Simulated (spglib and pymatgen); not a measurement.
## SiO2: a form to analyse

```cif
data_O48Si24
_chemical_formula_sum 'Si24 O48'
_space_group_name_H-M_alt 'Cm'
_space_group_IT_number 8
_space_group_name_Hall 'C -2y'
_cell_length_a 10.41813
_cell_length_b 15.12069
_cell_length_c 8.93158
_cell_angle_alpha 90.000
_cell_angle_beta 105.483
_cell_angle_gamma 90.000
loop_
_atom_site_label
_atom_site_type_symbol
_atom_site_symmetry_multiplicity
_atom_site_Wyckoff_symbol
_atom_site_fract_x
_atom_site_fract_y
_atom_site_fract_z
_atom_site_occupancy
Si1 Si 4 b 0.40010 0.39840 0.69190 1
Si2 Si 4 b 0.19400 0.10280 0.67000 1
Si3 Si 4 b 0.35380 0.24320 0.89630 1
Si4 Si 4 b 0.30030 0.39860 0.33080 1
Si5 Si 4 b 0.14950 0.25510 0.10650 1
Si6 Si 4 b 0.09610 0.10230 0.31270 1
O1 O 4 b 0.14990 0.16210 0.19460 1
O2 O 2 a 0.25500 0.50000 0.29170 1
O3 O 4 b 0.25750 0.24890 0.00870 1
O4 O 2 a 0.23400 0.00000 0.69900 1
O5 O 4 b 0.05680 0.12190 0.71670 1
O6 O 4 b 0.00430 0.27530 0.99450 1
O7 O 2 a 0.38000 0.50000 0.73580 1
O8 O 4 b 0.43850 0.38030 0.28630 1
O9 O 4 b 0.32010 0.37990 0.51350 1
O10 O 4 b 0.34370 0.33570 0.80420 1
O11 O 4 b 0.17490 0.12700 0.48930 1
O12 O 4 b 0.18730 0.33410 0.23180 1
O13 O 2 a 0.12160 0.00000 0.27900 1
O14 O 4 b 0.31010 0.16290 0.77470 1
```

Problem. List the strongest reflections for Cu Kα radiation (λ = 1.54184 Å).

Solution. Simulated powder pattern, Cu Kα, λ = 1.54184 Å (kinematic, ideal powder, no thermal factors, no anomalous dispersion; the 30 strongest lines at most, above 1 %, up to 2θ = 90°):

```csv
2θ (°),d (Å),I/Imax (%),hkl
10.58,8.364,100,(110)
11.71,7.560,11,(020)
13.02,6.802,30,(-1 1 1)
15.60,5.680,49,(021)
17.67,5.020,12,(200)
17.92,4.949,20,(-2 0 1)
19.71,4.504,2.9,(130)
20.64,4.304,13,(002)
21.14,4.203,3.7,(-1 3 1)
22.76,3.906,5.9,(201)
23.36,3.808,5.5,(-2 0 2)+(131)
23.53,3.780,4.8,(040)
23.79,3.740,7.3,(022)
25.29,3.521,10.0,(112)
25.67,3.470,4.9,(221)
25.74,3.461,23,(041)
26.20,3.401,4.8,(-2 2 2)
26.53,3.359,16,(-3 1 1)
27.29,3.268,6.2,(310)
30.61,2.921,2.5,(-1 1 3)
30.88,2.896,7.4,(150)
31.17,2.869,2.4,(003)
31.50,2.840,7.0,(042)
33.02,2.713,3.0,(222)
33.40,2.683,3.8,(023)+(-2 4 2)
33.73,2.658,3.8,(-2 2 3)
36.50,2.462,2.8,(-4 2 1)
46.50,1.953,2.6,(402)
47.77,1.904,2.9,(-4 0 4)+(262)
48.14,1.890,3.2,(080)
```

The structure is the DFT-relaxed one (GGA, GGA+U or r2SCAN) of Materials Project entry mp-557881. (spglib and pymatgen; tolerance 0.01 Å.)
